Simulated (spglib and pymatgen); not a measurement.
```cif
data_Al8Tb8
_chemical_formula_sum 'Tb8 Al8'
_space_group_name_H-M_alt 'Pbcm'
_space_group_IT_number 57
_space_group_name_Hall '-P 2c 2b'
_cell_length_a 5.83130
_cell_length_b 11.44106
_cell_length_c 5.62147
_cell_angle_alpha 90.000
_cell_angle_beta 90.000
_cell_angle_gamma 90.000
loop_
_atom_site_label
_atom_site_type_symbol
_atom_site_symmetry_multiplicity
_atom_site_Wyckoff_symbol
_atom_site_fract_x
_atom_site_fract_y
_atom_site_fract_z
_atom_site_occupancy
Tb1 Tb 4 d 0.16342 0.01417 0.25000 1
Tb2 Tb 4 d 0.40369 0.33306 0.25000 1
Al1 Al 4 c 0.06766 0.75000 0.00000 1
Al2 Al 4 d 0.66422 0.09918 0.25000 1
```

Task: How many optical modes are there at Γ, of which symmetry, and which show in IR and Raman spectra?

Result: Point group mmm, 16 atoms in the primitive cell, 48 modes. Γ = 7Ag + 8B1g + 5B2g + 4B3g + 4Au + 5B1u + 8B2u + 7B3u. Acoustic: B1u + B2u + B3u. IR active: 4B1u + 7B2u + 6B3u. Raman active: 7Ag + 8B1g + 5B2g + 4B3g. Silent: 4Au. (Labels as in phonopy's character tables, standard setting.)

Task: Can this crystal be polar, piezoelectric or chiral, and how many independent tensor components has it?

Result: 
- Point group: mmm
- Centre of inversion: yes
- Chiral (Sohncke) group: no
- Spontaneous polarisation: forbidden
- Dielectric tensor: 3 independent; non-zero ε11, ε22, ε33
- Piezoelectric tensor: all zero
- Elastic tensor: 9 independent; non-zero C11, C12, C13, C22, C23, C33, C44, C55, C66

(Cartesian frame: a along x, b in the xy plane; Voigt indices.)

Structure: Materials Project mp-11225, relaxed with DFT. (spglib and pymatgen; tolerance 0.01 Å.)
